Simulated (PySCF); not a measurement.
Gas-phase reaction: WO2F2 + 2 F2O → WF6 + 2 O2

Computed with PySCF (xtb for GFN2) and rigid-rotor harmonic-oscillator thermochemistry at 1 bar. † marks an energy on the PBE0/def2-TZVP geometry and frequencies; other levels use their own. MP2 and CCSD(T) freeze the core. Open shells (unrestricted): O2 (multiplicity 3); the rest are closed-shell singlets. GFN2 has no spin-polarisation term. W: scalar-relativistic def2 core potential, no spin-orbit coupling. WO2F2: computed as isolated molecules; such fragments, hydroxides, amides, oligomers or adducts are transient or little studied in the gas. MP2 isn't extrapolated to the basis-set limit. CCSD(T) isn't extrapolated to the basis-set limit. Warning, large T1 diagnostic: WF6, WO2F2 (CCSD(T)/def2-SVP†). Warning, point group unlike the PBE0 one: WO2F2 (GFN2-xTB).

| level | ΔH°(298 K), kJ |
|---|---|
| CCSD(T)/def2-SVP† | (withheld) |
| GFN2-xTB | -822 |
| M06-2X/def2-TZVP† | (withheld) |
| MP2/def2-SVP† | -857 |
| PBE/def2-SVP | (withheld) |
| PBE0/def2-QZVP† | -853 |
| PBE0/def2-SVP† | -898 |
| PBE0/def2-TZVP | -846 |
| r2SCAN/def2-TZVP† | (withheld) |
| LDA/def2-TZVP† | -789 |
| ωB97X-V/def2-TZVP† | -856 |

Complete the blanks.


- CCSD(T)/def2-SVP†, ΔH°(298 K), kJ: -862
- M06-2X/def2-TZVP†, ΔH°(298 K), kJ: -842
- PBE/def2-SVP, ΔH°(298 K), kJ: -832
- r2SCAN/def2-TZVP†, ΔH°(298 K), kJ: -870
